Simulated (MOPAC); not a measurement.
Input for MOPAC: PM6 on CH3F (SMILES CF).

```
PM6 1SCF PRECISE CHARGE=0 THREADS=1
CH3F

C     -0.24474923 1    -0.28545308 1    -0.35939067 1
F     -0.11525973 1     0.89326027 1     0.37138403 1
H     -0.22007768 1    -1.12655373 1     0.33352927 1
H     -1.19494692 1    -0.26108598 1    -0.89349349 1
H      0.58392155 1    -0.35037257 1    -1.06503115 1
```

Program output:

```
*******************************************************************************
 **                                                                           **
 **                              MOPAC v23.2.5                                **
 **                                                                           **
 *******************************************************************************
 ** MOPAC's Digital Object Identifier: https://doi.org/10.5281/zenodo.6511958 **
 **                                                                           **
 ** Please cite the open-source release paper for use of this MOPAC version:  **
 ** J. E. Moussa and J. J. P. Stewart (2026)                                  **
 ** MOPAC: An open-source semiempirical molecular orbital program             **
 ** J. Open Source Softw., 11(119), 8025, https://doi.org/10.21105/joss.08025 **
 *******************************************************************************

                              PM6 CALCULATION RESULTS

 *******************************************************************************
 *  PM6        - The PM6 Hamiltonian to be used
 *
 *
 *
 *                 CHARGE ON SYSTEM = 0
 *
 *
 *
 *  PRECISE    - TIGHTER CRITERIA TO BE USED
 *  1SCF       - DO 1 SCF AND THEN STOP
 *  THREADS=1  - MULTI-THREADING NOT USED
 *  T=         - A TIME OF 172800.0 SECONDS REQUESTED
 *  DUMP=N     - RESTART FILE WRITTEN EVERY 7200.0 SECONDS REQUESTED
 *******************************************************************************
PM6 1SCF PRECISE CHARGE=0 THREADS=1
 CH3F

   ATOM   CHEMICAL          X               Y               Z
  NUMBER   SYMBOL      (ANGSTROMS)     (ANGSTROMS)     (ANGSTROMS)

     1       C         -0.24474923  *  -0.28545308  *  -0.35939067  *
     2       F         -0.11525973  *   0.89326027  *   0.37138403  *
     3       H         -0.22007768  *  -1.12655373  *   0.33352927  *
     4       H         -1.19494692  *  -0.26108598  *  -0.89349349  *
     5       H          0.58392155  *  -0.35037257  *  -1.06503115  *



          CARTESIAN COORDINATES

    NO.       ATOM           X           Y           Z

     1         C         -0.2447     -0.2855     -0.3594
     2         F         -0.1153      0.8933      0.3714
     3         H         -0.2201     -1.1266      0.3335
     4         H         -1.1949     -0.2611     -0.8935
     5         H          0.5839     -0.3504     -1.0650

 General Reference for PM6:
 "Optimization of Parameters for Semiempirical Methods V: Modification of NDDO Approximations
 and Application to 70 Elements", J. J. P. Stewart, J. Mol. Mod., 13, 1173-1213 (2007)
 URL: https://link.springer.com/article/10.1007/s00894-007-0233-4

           Empirical Formula: C H3 F  =     5 atoms



      MOLECULAR POINT GROUP   :   C3v


      RHF CALCULATION, NO. OF DOUBLY OCCUPIED LEVELS = 7


 -------------------------------------------------------------------------------
 PM6 1SCF PRECISE CHARGE=0 THREADS=1
 CH3F



     1SCF WAS SPECIFIED, SO BFGS WAS NOT USED
     SCF FIELD WAS ACHIEVED


                              PM6 CALCULATION
                                                       MOPAC v23.2.5 Linux




          FINAL HEAT OF FORMATION =        -53.23900 KCAL/MOL =    -222.75196 KJ/MOL


          COSMO AREA              =         63.91 SQUARE ANGSTROMS
          COSMO VOLUME            =         45.24 CUBIC ANGSTROMS

          IONIZATION POTENTIAL    =         13.352271 EV
          HOMO LUMO ENERGIES (EV) =        -13.352  2.999
          NO. OF FILLED LEVELS    =          7
          MOLECULAR WEIGHT        =         34.0331         POINT GROUP:  C3v

          MOLECULAR DIMENSIONS (Angstroms)

            Atom       Atom       Distance
            H     5    F     2     2.02454
            H     4    H     3     1.79025
            H     3    H     5     1.33220


          SCF CALCULATIONS        =          1





   ATOM   CHEMICAL          X               Y               Z
  NUMBER   SYMBOL      (ANGSTROMS)     (ANGSTROMS)     (ANGSTROMS)

     1       C         -0.24474923  *  -0.28545308  *  -0.35939067  *
     2       F         -0.11525973  *   0.89326027  *   0.37138403  *
     3       H         -0.22007768  *  -1.12655373  *   0.33352927  *
     4       H         -1.19494692  *  -0.26108598  *  -0.89349349  *
     5       H          0.58392155  *  -0.35037257  *  -1.06503115  *

                             CARTESIAN COORDINATES

   1    C       -0.244749230    -0.285453080    -0.359390670
   2    F       -0.115259730     0.893260270     0.371384030
   3    H       -0.220077680    -1.126553730     0.333529270
   4    H       -1.194946920    -0.261085980    -0.893493490
   5    H        0.583921550    -0.350372570    -1.065031150


           Empirical Formula: C H3 F  =     5 atoms



      MOLECULAR POINT GROUP   :   C3v


                  EIGENVALUES
 -41.00351 -25.07384 -16.92679 -16.92403 -15.64911 -13.35589 -13.35227   2.99864
   5.23790   5.24180   5.73706


              NET ATOMIC CHARGES AND DIPOLE CONTRIBUTIONS

  ATOM NO.   TYPE          CHARGE      No. of ELECS.   s-Pop       p-Pop
    1          C          -0.257366        4.2574     1.11842     3.13895
    2          F          -0.169495        7.1695     1.97465     5.19484
    3          H           0.142292        0.8577     0.85771
    4          H           0.142283        0.8577     0.85772
    5          H           0.142287        0.8577     0.85771
 DIPOLE           X         Y         Z       TOTAL
 POINT-CHG.    -0.172    -1.562    -0.969     1.846
 HYBRID         0.014     0.129     0.079     0.152
 SUM           -0.158    -1.434    -0.889     1.694


          ATOMIC ORBITAL ELECTRON POPULATIONS

     Atom    s        px        py        pz
    1  C   1.11842   1.14934   0.92489   1.06472
    2  F   1.97465   1.98742   1.43021   1.77721
    3  H   0.85771
    4  H   0.85772
    5  H   0.85771

 **********************
 *                    *
 * JOB ENDED NORMALLY *
 *                    *
 **********************




 == MOPAC DONE ==
```

The run finished.

Cost: about 0.04 core-seconds (a rough figure).
